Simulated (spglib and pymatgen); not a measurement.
Nb₂(Ni₇B₂)₃: one structure

Space group Fm-3m (No. 225); a = 10.4390 Å, b = 10.4390 Å, c = 10.4390 Å, α = 90.00°, β = 90.00°, γ = 90.00°

```json
[
 {"atom": "Nb", "site": "8c", "symmetry": "-43m", "x": "0.2500", "y": "0.2500", "z": "0.2500"},
 {"atom": "Ni", "site": "48h", "symmetry": "m.m2", "x": "0.0000", "y": "0.1703", "z": "0.1703"},
 {"atom": "Ni", "site": "32f", "symmetry": ".3m", "x": "0.3845", "y": "0.3845", "z": "0.3845"},
 {"atom": "Ni", "site": "4a", "symmetry": "m-3m", "x": "0.0000", "y": "0.0000", "z": "0.0000"},
 {"atom": "B", "site": "24e", "symmetry": "4m.m", "x": "0.0000", "y": "0.0000", "z": "0.2674"}
]
```

Question: Which reflections appear in the electron diffraction pattern down [211]?

Answer: one of each Friedel pair, out to 0.57 1/Å (kinematic intensities, thin crystal, no double diffraction; above 0.5 % of the strongest):

```
hkl      g (1/Å)  d (Å)  I (%)
-------  -------  -----  -----
2 -2 -2    0.332  3.013    0.7
2 0 -4     0.428  2.334     15
2 -4 0     0.428  2.334     15
3 -3 -3    0.498  2.009    100
0 4 -4     0.542  1.845     43
3 -1 -5    0.567  1.765   10.0
3 -5 -1    0.567  1.765   10.0
1 3 -5     0.567  1.765   10.0
1 -5 3     0.567  1.765   10.0
```

Coordinates from mp-1210179 of the Materials Project (computed, not measured). Worked out with spglib and pymatgen to 0.01 Å.
